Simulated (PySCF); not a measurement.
Gas-phase reaction: SnHCl3 → SnHCl + 2 Cl

Energies from PySCF (xtb for GFN2), thermal terms from the rigid-rotor harmonic-oscillator model, ideal gas at 1 bar. † marks an energy on the PBE0/def2-TZVP geometry and frequencies; other levels use their own. MP2 and CCSD(T) freeze the core. Open shells (unrestricted): Cl (multiplicity 2, electronic degeneracy 6); the rest are closed-shell singlets. GFN2 has no spin-polarisation term. Spin-orbit splitting is ignored; it lowers the true energy and changes the entropy of Cl. Sn: scalar-relativistic def2 core potential, no spin-orbit coupling. SnHCl3, SnHCl: computed as isolated molecules; such fragments, hydroxides, amides, oligomers or adducts are transient or little studied in the gas. MP2 isn't extrapolated to the basis-set limit; its ΔH°(298 K) is 590.3 kJ in def2-SVP and 623.8 kJ in def2-TZVPP. CCSD(T) isn't extrapolated to the basis-set limit; its ΔH°(298 K) is 550.5 kJ in def2-SVP and 587.3 kJ in def2-TZVPP. The harmonic model lacks anharmonicity and excited electronic states, which grow with temperature; levels with a mode under 35 cm⁻¹ are left out. Soft modes under 120 cm⁻¹ make the harmonic entropy rough for SnHCl3.

```json
[
 {"level": "CCSD(T)/def2-SVP†", "ΔE electronic, kJ": "558", "ΔH°(298 K), kJ": "551", "ΔS°(298 K), J/K": "265", "ΔG°(1200 K), kJ": "236"},
 {"level": "GFN2-xTB", "ΔE electronic, kJ": "448", "ΔH°(298 K), kJ": "443", "ΔS°(298 K), J/K": "256", "ΔG°(1200 K), kJ": "141"},
 {"level": "HF/def2-TZVP†", "ΔE electronic, kJ": "459", "ΔH°(298 K), kJ": "452", "ΔS°(298 K), J/K": "265", "ΔG°(1200 K), kJ": "138"},
 {"level": "M06-2X/def2-TZVP†", "ΔE electronic, kJ": "635", "ΔH°(298 K), kJ": "628", "ΔS°(298 K), J/K": "265", "ΔG°(1200 K), kJ": "314"},
 {"level": "MP2/def2-SVP†", "ΔE electronic, kJ": "597", "ΔH°(298 K), kJ": "590", "ΔS°(298 K), J/K": "265", "ΔG°(1200 K), kJ": "276"},
 {"level": "PBE/def2-SVP", "ΔE electronic, kJ": "606", "ΔH°(298 K), kJ": "599", "ΔS°(298 K), J/K": "263", "ΔG°(1200 K), kJ": "287"},
 {"level": "PBE0/def2-SVP†", "ΔE electronic, kJ": "599", "ΔH°(298 K), kJ": "592", "ΔS°(298 K), J/K": "265", "ΔG°(1200 K), kJ": "277"},
 {"level": "r2SCAN/def2-TZVP†", "ΔE electronic, kJ": "625", "ΔH°(298 K), kJ": "618", "ΔS°(298 K), J/K": "265", "ΔG°(1200 K), kJ": "303"},
 {"level": "LDA/def2-TZVP†", "ΔE electronic, kJ": "714", "ΔH°(298 K), kJ": "707", "ΔS°(298 K), J/K": "265", "ΔG°(1200 K), kJ": "393"}
]
```
ΔH° is lowest at GFN2-xTB and highest at LDA/def2-TZVP†. No reference value is set beside these.
